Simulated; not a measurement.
The Bader charge of K in a series of structures.

Cell A: a layer of MoS2 (R3m), 49 atoms, hexagonal cell of 12.61 Å (137.8 Å²), symmetry P3m1 within 0.02 Å, 5.6 Å thick under 16 Å of vacuum, in-plane vectors held at the crystal's; planes from bottom to top: S16 | Mo16 | S16 | K, its two faces unlike (dipole correction applied); added, foreign or displaced atoms, above the top plane: K bound to 3 S at 3.05 Å; the host is a cell whose start was taken from, or built on, an entry of a structure database, and that this text hasn't matched to a measured one; spin state with PBE: no moments, k-point mesh 2×2×1.
```xyz
49
Lattice="12.6125 0.0000 0.0000 -6.3063 10.9228 0.0000 0.0000 0.0000 21.4075" Properties=species:S:1:pos:R:3 pbc="T T T"
S      1.5808     0.9078     7.9128
Mo     0.0011     1.8198     9.4767
S      1.5771     0.9099    11.0464
S      0.0016     3.6395     7.9074
Mo    -1.5800     4.5492     9.4754
S     -0.0009     3.6383    11.0424
S     -1.5770     6.3737     7.9074
Mo    -3.1531     7.2831     9.4767
S     -1.5793     6.3721    11.0424
S     -3.1531     9.1072     7.9128
Mo    -4.7379    10.0078     9.4815
S     -3.1531     9.1029    11.0464
S      4.7254     0.9078     7.9128
Mo     3.1531     1.8300     9.4815
S      4.7292     0.9099    11.0464
S      3.1531     3.6356     7.8988
Mo     1.5875     4.5367     9.4753
S      3.1531     3.6387    11.0578
S      1.5766     6.3716     7.9129
Mo    -0.0070     7.2986     9.4753
S      1.5581     6.3609    11.0352
S     -0.0046     9.1049     7.8988
Mo    -1.5683    10.0078     9.4815
S     -0.0019     9.1034    11.0578
S      7.8808     0.9095     7.9074
Mo     6.3052     1.8198     9.4767
S      7.8810     0.9123    11.0424
S      6.3046     3.6395     7.9074
Mo     4.7187     4.5367     9.4753
S      6.3072     3.6383    11.0424
S      4.7297     6.3716     7.9129
Mo     3.1531     7.2818     9.4805
S      4.7482     6.3609    11.0352
S      3.1531     9.1023     7.9129
Mo     1.5586    10.0103     9.4753
S      3.1531     9.1236    11.0352
S     11.0380     0.9095     7.9074
Mo     9.4594     1.8244     9.4754
S     11.0377     0.9123    11.0424
S      9.4594     3.6409     7.9052
Mo     7.8862     4.5492     9.4754
S      9.4594     3.6409    11.0439
S      7.8832     6.3737     7.9074
Mo     6.3133     7.2986     9.4753
S      7.8855     6.3721    11.0424
S      6.3108     9.1049     7.8988
Mo     4.7477    10.0103     9.4753
S      6.3082     9.1034    11.0578
K      3.1531     7.2818    13.4666
```

Cell B: a layer of MoS2 (R3m), 50 atoms, hexagonal cell of 12.61 Å (137.8 Å²), symmetry Cm within 0.02 Å, 5.6 Å thick under 16 Å of vacuum, in-plane vectors held at the crystal's; planes from bottom to top: S16 | Mo16 | S16 | K2, its two faces unlike (dipole correction applied); added, foreign or displaced atoms, above the top plane: two times K bound to 3 S at 2.96–3.03 Å; the host is a cell whose start was taken from, or built on, an entry of a structure database, and that this text hasn't matched to a measured one; spin state with PBE: run without spin, k-point mesh 2×2×1.
```xyz
50
Lattice="12.6125 0.0000 0.0000 -6.3063 10.9228 0.0000 0.0000 0.0000 21.4075" Properties=species:S:1:pos:R:3 pbc="T T T"
S      1.5959     0.9276     7.9342
Mo     0.0013     1.8291     9.4884
S      1.6066     0.9094    11.0377
S      0.0141     3.6582     7.9271
Mo    -1.6080     4.5795     9.4739
S      0.0067     3.6845    11.0264
S     -1.5914     6.3857     7.9013
Mo    -3.1608     7.2910     9.4804
S     -1.5931     6.3864    11.0493
S     -3.1566     9.1098     7.9111
Mo    -4.7340     9.9915     9.4836
S     -3.1569     9.1013    11.0558
S      4.7079     0.9302     7.9302
Mo     3.1565     1.9460     9.4926
S      4.7155     0.9291    11.0505
S      3.1617     3.6441     7.7890
Mo     1.6914     4.4903     9.4791
S      3.1417     3.6554    11.2117
S      1.5728     6.3587     7.9275
Mo    -0.0357     7.3045     9.4741
S      1.5465     6.3510    11.0256
S     -0.0050     9.1212     7.9058
Mo    -1.5855    10.0061     9.4879
S     -0.0014     9.1132    11.0583
S      7.8666     0.9246     7.9107
Mo     6.2977     1.8301     9.4887
S      7.8677     0.9243    11.0557
S      6.2827     3.6561     7.9298
Mo     4.6310     4.4960     9.4930
S      6.2881     3.6502    11.0509
S      4.7274     6.3558     7.9341
Mo     3.1499     7.2851     9.4885
S      4.7488     6.3551    11.0374
S      3.1488     9.0998     7.9164
Mo     1.5698    10.0285     9.4825
S      3.1464     9.1215    11.0438
S     11.0417     0.9233     7.9157
Mo     9.4473     1.8257     9.4823
S     11.0218     0.9148    11.0440
S      9.4455     3.6440     7.9066
Mo     7.8866     4.5695     9.4876
S      9.4541     3.6450    11.0565
S      7.8782     6.3786     7.9107
Mo     6.3255     7.3038     9.4836
S      7.8856     6.3828    11.0562
S      6.2990     9.1117     7.9014
Mo     4.7303    10.0180     9.4824
S      6.2980     9.1124    11.0696
K      3.1438     7.1853    13.3791
K      0.0876     1.8845    13.3794
```

Cell C: a layer of MoS2 (R3m), 52 atoms, hexagonal cell of 12.61 Å (137.8 Å²), symmetry Cm within 0.02 Å, 5.8 Å thick under 16 Å of vacuum, in-plane vectors held at the crystal's; planes from bottom to top: S16 | Mo16 | S16 | K4, its two faces unlike (dipole correction applied); added, foreign or displaced atoms, above the top plane: K bound to 3 S at 3.02–3.16 Å; K bound to 3 S at 3.02–3.15 Å; K bound to 3 S at 3.02–3.20 Å; K bound to 3 S at 3.09–3.16 Å; the host is a cell whose start was taken from, or built on, an entry of a structure database, and that this text hasn't matched to a measured one; partly filled levels (a metallic host or states in the gap) with PBE; spin state with PBE: net moment 1.5 μB a cell, k-point mesh 2×2×1.
```xyz
52
Lattice="12.6125 0.0000 0.0000 -6.3063 10.9228 0.0000 0.0000 0.0000 21.4075" Properties=species:S:1:pos:R:3 pbc="T T T"
S      1.5768     0.9246     7.9126
Mo    -0.0029     1.8570     9.4664
S      1.5873     0.9408    11.0166
S     -0.0030     3.6746     7.9035
Mo    -1.5783     4.5831     9.4802
S     -0.0028     3.6630    11.0501
S     -1.5873     6.4132     7.9141
Mo    -3.1597     7.3225     9.4841
S     -1.5767     6.4044    11.0512
S     -3.1732     9.1464     7.9172
Mo    -4.8372     9.9877     9.4721
S     -3.1627     9.1708    11.0246
S      4.7295     0.9461     7.8904
Mo     3.1683     1.8823     9.4600
S      4.7146     0.9398    11.0222
S      3.1395     3.6882     7.8861
Mo     1.5729     4.5833     9.4800
S      3.1425     3.6772    11.0633
S      1.5827     6.4137     7.9138
Mo    -0.0022     7.3264     9.4818
S      1.5722     6.4045    11.0510
S     -0.0024     9.1214     7.8787
Mo    -1.5468    10.0488     9.4618
S     -0.0025     9.1371    11.0670
S      7.8769     0.9465     7.8908
Mo     6.3032     1.8533     9.4645
S      7.8915     0.9401    11.0222
S      6.3036     3.6737     7.9020
Mo     4.7156     4.5515     9.4741
S      6.3034     3.6703    11.0463
S      4.7480     6.4144     7.9282
Mo     3.1548     7.3230     9.4841
S      4.7548     6.4006    11.0322
S      3.1687     9.1477     7.9175
Mo     1.5406    10.0499     9.4618
S      3.1582     9.1717    11.0246
S     11.0294     0.9235     7.9133
Mo     9.4375     1.8830     9.4603
S     11.0193     0.9394    11.0160
S      9.4678     3.6880     7.8858
Mo     7.8923     4.5513     9.4741
S      9.4647     3.6772    11.0643
S      7.8593     6.4143     7.9284
Mo     6.3037     7.4523     9.4778
S      7.8520     6.4006    11.0314
S      6.3053     9.1404     7.7724
Mo     4.8354     9.9857     9.4720
S      6.3053     9.1328    11.2005
K      3.2542     7.4552    13.5060
K     -3.2593     7.4523    13.5050
K      6.3020     1.6164    13.4979
K     -0.0050     0.2821    13.5798
```

Plane-wave PAW calculations with the program, its default PAW set, cutoff 420 eV. The structures are at rest with PBE+D3(BJ), within the held lattices; other levels are single points on them. Neutral cells; Fermi-Dirac smearing of at most 0.05 eV in the solids, energies taken to zero width. The lattices are those relaxed with PBE+D3(BJ), so at other levels the solids can be strained. Larger cells are relaxed from a start prepared with the learned potential CHGNet till forces fall under 0.03 eV/Å, which some starts already meet. The structures are the rest points that the relaxations reached, not proven lowest. The d electrons get no Hubbard U. Spin states are those reached from the starting moments, not proven ground states. Values are for these cell sizes. A dispersion term ran beside these levels; it doesn't touch the electrons. Electrons of density maxima off the nuclei are shared among the atoms. Mean over the atoms, with the range where they differ; positive means electrons lost.

Q: What does PBE give for the Bader charge of K of each cell (e)?

A: 
```json
[
 {"cell": "A", "PBE": "0.87"},
 {"cell": "B", "PBE": "0.84"},
 {"cell": "C", "PBE": "0.59 (0.47 to 0.68)"}
]
```

With PBE the value is lowest for C and highest for A.
